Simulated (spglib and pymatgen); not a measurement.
DyGa6: one structure

A powder of DyGa6 is tetragonal.

Simulated powder pattern, Cu Kα, λ = 1.54184 Å (kinematic, ideal powder, no thermal factors, no anomalous dispersion; the 18 strongest lines at most, above 1 %, up to 2θ = 90°):

```tsv
2θ (°)	I/Imax (%)
11.81	8.5
32.07	37
32.55	100
35.95	13
36.01	30
38.79	13
41.81	27
42.14	48
43.27	36
45.01	8.2
50.29	10
53.60	8.8
54.87	24
61.99	10
66.36	9.0
70.27	10
71.25	18
78.59	18
```

Question: What lattice and cell parameters give these lines?

Answer: Centring P, a = b = 5.914 Å, c = 7.494 Å, α = β = γ = 90.00°. Lines: 11.81° (001), 32.07° (112), 32.55° (201), 35.95° (003), 36.01° (211), 38.79° (202), 41.81° (212), 42.14° (113), 43.27° (220), 45.01° (221), 50.29° (311), 53.60° (114), 54.87° (312), 61.99° (313), 66.36° (411), 70.27° (412), 71.25° (314), 78.59° (333). The structure behind the pattern has space group P4/nbm, origin choice 1 (No. 125); the lines alone need not fix it.

The structure is the DFT-relaxed one (GGA, GGA+U or r2SCAN) of Materials Project entry mp-1104534. (spglib and pymatgen; tolerance 0.01 Å.)
